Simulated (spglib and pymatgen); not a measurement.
Space group Pbcm (No. 57); a = 6.3650 Å, b = 7.2551 Å, c = 11.2792 Å, α = 90.00°, β = 90.00°, γ = 90.00°

```tsv
atom	site	symmetry	x	y	z
Pr	4c	2..	0.6123	0.2500	0.0000
Pr	4d	..m	0.1123	0.4603	0.2500
Si	4c	2..	0.1136	0.2500	0.0000
Te	4d	..m	0.4023	0.0745	0.2500
O	8e	1	0.2670	0.4214	0.0356
O	8e	1	0.0463	0.7292	0.1141
```

Problem. List all atoms of the conventional cell.

Solution. 32 atoms, in fractional coordinates:

```json
[
 {"atom": "Pr", "x": "0.3877", "y": "0.7500", "z": "0.0000"},
 {"atom": "Pr", "x": "0.3877", "y": "0.7500", "z": "0.5000"},
 {"atom": "Pr", "x": "0.6123", "y": "0.2500", "z": "0.0000"},
 {"atom": "Pr", "x": "0.6123", "y": "0.2500", "z": "0.5000"},
 {"atom": "Pr", "x": "0.1123", "y": "0.0397", "z": "0.7500"},
 {"atom": "Pr", "x": "0.1123", "y": "0.4603", "z": "0.2500"},
 {"atom": "Pr", "x": "0.8877", "y": "0.5397", "z": "0.7500"},
 {"atom": "Pr", "x": "0.8877", "y": "0.9603", "z": "0.2500"},
 {"atom": "Si", "x": "0.1136", "y": "0.2500", "z": "0.0000"},
 {"atom": "Si", "x": "0.1136", "y": "0.2500", "z": "0.5000"},
 {"atom": "Si", "x": "0.8864", "y": "0.7500", "z": "0.0000"},
 {"atom": "Si", "x": "0.8864", "y": "0.7500", "z": "0.5000"},
 {"atom": "Te", "x": "0.4023", "y": "0.0745", "z": "0.2500"},
 {"atom": "Te", "x": "0.4023", "y": "0.4255", "z": "0.7500"},
 {"atom": "Te", "x": "0.5977", "y": "0.5745", "z": "0.2500"},
 {"atom": "Te", "x": "0.5977", "y": "0.9255", "z": "0.7500"},
 {"atom": "O", "x": "0.2670", "y": "0.0786", "z": "0.5356"},
 {"atom": "O", "x": "0.2670", "y": "0.0786", "z": "0.9644"},
 {"atom": "O", "x": "0.2670", "y": "0.4214", "z": "0.0356"},
 {"atom": "O", "x": "0.2670", "y": "0.4214", "z": "0.4644"},
 {"atom": "O", "x": "0.7330", "y": "0.5786", "z": "0.5356"},
 {"atom": "O", "x": "0.7330", "y": "0.5786", "z": "0.9644"},
 {"atom": "O", "x": "0.7330", "y": "0.9214", "z": "0.0356"},
 {"atom": "O", "x": "0.7330", "y": "0.9214", "z": "0.4644"},
 {"atom": "O", "x": "0.0463", "y": "0.7292", "z": "0.1141"},
 {"atom": "O", "x": "0.0463", "y": "0.7292", "z": "0.3859"},
 {"atom": "O", "x": "0.0463", "y": "0.7708", "z": "0.6141"},
 {"atom": "O", "x": "0.0463", "y": "0.7708", "z": "0.8859"},
 {"atom": "O", "x": "0.9537", "y": "0.2292", "z": "0.1141"},
 {"atom": "O", "x": "0.9537", "y": "0.2292", "z": "0.3859"},
 {"atom": "O", "x": "0.9537", "y": "0.2708", "z": "0.6141"},
 {"atom": "O", "x": "0.9537", "y": "0.2708", "z": "0.8859"}
]
```

The structure is the DFT-relaxed one (GGA, GGA+U or r2SCAN) of Materials Project entry mp-17750. Worked out with spglib and pymatgen to 0.01 Å.
